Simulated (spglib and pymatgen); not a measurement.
Ba₃TbIrRuO₉ in P6₃mc

Space group P6₃mc (No. 186); a = 5.961 Å, b = 5.961 Å, c = 14.776 Å, α = 90.00°, β = 90.00°, γ = 120.00°

```csv
atom,site,symmetry,x,y,z
Ba,2b,3m.,0.6667,0.3333,0.0945
Ba,2b,3m.,0.6667,0.3333,0.4044
Ba,2a,3m.,0.0000,0.0000,0.2501
Tb,2a,3m.,0.0000,0.0000,0.4986
Ru,2b,3m.,0.3333,0.6667,0.1637
Ir,2b,3m.,0.3333,0.6667,0.3352
O,6c,.m.,0.0199,0.5100,0.2493
O,6c,.m.,0.1763,0.3526,0.0893
O,6c,.m.,0.1756,0.3511,0.4126
```

Q: How many optical modes are there at Γ, of which symmetry, and which show in IR and Raman spectra?

A: Point group 6mm, 30 atoms in the primitive cell, 90 modes. Γ = 12A1 + 3A2 + 12B1 + 3B2 + 15E1 + 15E2. Acoustic: A1 + E1. IR active: 11A1 + 14E1. Raman active: 11A1 + 14E1 + 15E2. Silent: 3A2 + 12B1 + 3B2. (Labels as in phonopy's character tables, standard setting.)

The structure is the DFT-relaxed one (GGA, GGA+U or r2SCAN) of Materials Project entry mp-1228219. By spglib and pymatgen, symprec 0.01 Å.
